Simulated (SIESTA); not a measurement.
Input and output of a self-consistent single point for a (100) slab of AgCl (cut from a parent of space group no. 225; 4 atoms in the cell) (SIESTA).

Method of the run: GGA PBE, numerical atomic orbitals TZP, PseudoDojo PBE standard norm-conserving potentials (rewritten from UPF to PSML) (SIESTA).

```xyz
4
Lattice="3.9048 0.0000 0.0000 -3.9048 3.9048 0.0000 0.0000 0.0000 16.7612" Properties=species:S:1:pos:R:3 pbc="T T T"
Ag     0.0000     0.0000     9.7612
Ag     1.9524     1.9524     7.0000
Cl     0.0000     0.0000     7.0000
Cl     1.9524     1.9524     9.7612
```

Reference input (self-consistent single point, DFT, GGA PBE, numerical atomic orbitals TZP, PseudoDojo PBE standard norm-conserving potentials (rewritten from UPF to PSML)): XC.functional = GGA; XC.authors = PBE; potentials = PseudoDojo PBE standard; PAO.BasisSize = TZP; PAO.EnergyShift = 0.01 Ry; MeshCutoff = 300 Ry; kgrid.MonkhorstPack = 4 4 1; OccupationFunction = FD; ElectronicTemperature = 0.02 eV; MaxSCFIterations = 150; SCF.Mixer.Method = Pulay; SCF.Mixer.Weight = 0.2. This run's input differs from it in these lines:

```diff
@@ -30,4 +30,4 @@
 %block kgrid.MonkhorstPack
-    4   0   0  0.0
-    0   4   0  0.0
+   12   0   0  0.0
+    0  12   0  0.0
     0   0   1  0.0
```

Output, abridged:

```
        iscf     Eharris(eV)        E_KS(eV)     FreeEng(eV)     dDmax    Ef(eV) dHmax(eV)
   scf:    1    -9311.588033    -9319.228277    -9319.231351  0.844437 -1.861507 14.285847
   scf:    2    -9330.235022    -9325.714649    -9325.714649  0.465973 -2.989518  5.289939
   scf:    3    -9327.246784    -9326.682769    -9326.682769  0.248929 -3.459140  1.034367
   scf:    4    -9326.746261    -9326.720722    -9326.720722  0.048558 -3.433455  0.267692
   scf:    5    -9326.730436    -9326.726866    -9326.726866  0.021752 -3.518683  0.047705
   [... 4 lines left out ...]
   scf:   10    -9326.727085    -9326.727085    -9326.727085  0.000069 -3.537681  0.000102
   scf:   11    -9326.727085    -9326.727085    -9326.727085  0.000034 -3.537710  0.000061
   scf:   12    -9326.727085    -9326.727085    -9326.727085  0.000018 -3.537729  0.000023
   scf:   13    -9326.727085    -9326.727085    -9326.727085  0.000006 -3.537738  0.000010
SCF Convergence by DM+H criterion
max |DM_out - DM_in|         :     0.0000064428
max |H_out - H_in|      (eV) :     0.0000095725
SCF cycle converged after 13 iterations

Using DM_out to compute the final energy and forces

siesta: E_KS(eV) =            -9326.7271

siesta: E_KS - E_eggbox =     -9326.7271

siesta: Atomic forces (eV/Ang):
     1    0.000000   -0.000000   -0.428767
     2    0.000000    0.000000    0.428767
     3   -0.000000    0.000000   -0.181714
     4   -0.000000    0.000000    0.181714
   Tot    0.000000    0.000000    0.000000
   Max    0.428767
   Res    0.190115    sqrt( Sum f_i^2 / 3N )
   Max    0.428767    constrained

Stress tensor Voigt[x,y,z,yz,xz,xy] (kbar):       21.20       21.30        4.17        0.00        0.00       -0.04
(Free)E + p*V (eV/cell)    -9329.2090
   [... lines left out ...]
siesta: FreeEng =     -9326.727085
   [... lines left out ...]

siesta: Cell volume =        255.568365 Ang**3

siesta: Pressure (static):
siesta:                Solid            Molecule  Units
siesta:          -0.00010577         -0.00009608  Ry/Bohr**3
siesta:          -0.00971137         -0.00882164  eV/Ang**3
siesta:         -15.55933667        -14.13382196  kBar

siesta: Electric dipole (a.u.)  =    0.000000    0.000000    0.000000
siesta: Electric dipole (Debye) =    0.000000    0.000000    0.000000
```

The run converged in 13 iterations. Against the reference run the free energy goes down by 2.9 meV/atom, the largest force hardly changes (0.433 to 0.429 eV/Å) and the gap on the mesh hardly changes (1.341 to 1.346 eV).

The starting cell has typed, rounded lattice constants, without a prior relaxation at this level. The slab is cut from that crystal, and its faces are unrelaxed. Its lattice was rescaled by up to half a per cent. Spin polarisation is off, though cut faces can carry moments; a gap of a slab can lie between surface states. Values carry the incompleteness of an atom-centred basis.

Cost on one core of a shared machine: roughly 30 s.
